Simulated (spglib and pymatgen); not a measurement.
Simulated powder pattern, Cu Kα, λ = 1.54184 Å (kinematic, ideal powder, no thermal factors, no anomalous dispersion; the 14 strongest lines at most, above 1 %, up to 2θ = 90°):

```csv
2θ (°),I/Imax (%)
23.47,100
28.02,62
29.11,99
36.86,42
37.72,69
48.00,20
50.26,29
52.27,11
56.18,32
56.50,18
57.12,31
58.04,13
65.66,13
72.03,20
```

Question: To which candidate does the pattern belong?
(A) W3O8, Cmmm (No. 65), a = 6.3696 Å, b = 10.5012 Å, c = 3.7911 Å, α = β = γ = 90.00°
(B) WO3, Cmcm (No. 63), a = 5.4782 Å, b = 5.4815 Å, c = 7.6976 Å, α = β = γ = 90.00°
(C) WO3, Pmma (No. 51), a = 7.7203 Å, b = 3.8597 Å, c = 3.8668 Å, α = β = γ = 90.00°
(D) WO3, P-42₁m (No. 113), a = b = 12.0635 Å, c = 3.9450 Å, α = β = γ = 90.00°

Answer: A, W3O8, Cmmm (No. 65), a = 6.3696 Å, b = 10.5012 Å, c = 3.7911 Å, α = β = γ = 90.00°

Other candidates: WO3, DFT-relaxed, Materials Project mp-2383052; WO3, DFT-relaxed, Materials Project mp-715923; WO3, DFT-relaxed, Materials Project mp-733506.

Structure: Materials Project mp-19066, relaxed with DFT. Analysis: spglib and pymatgen, 0.01 Å.
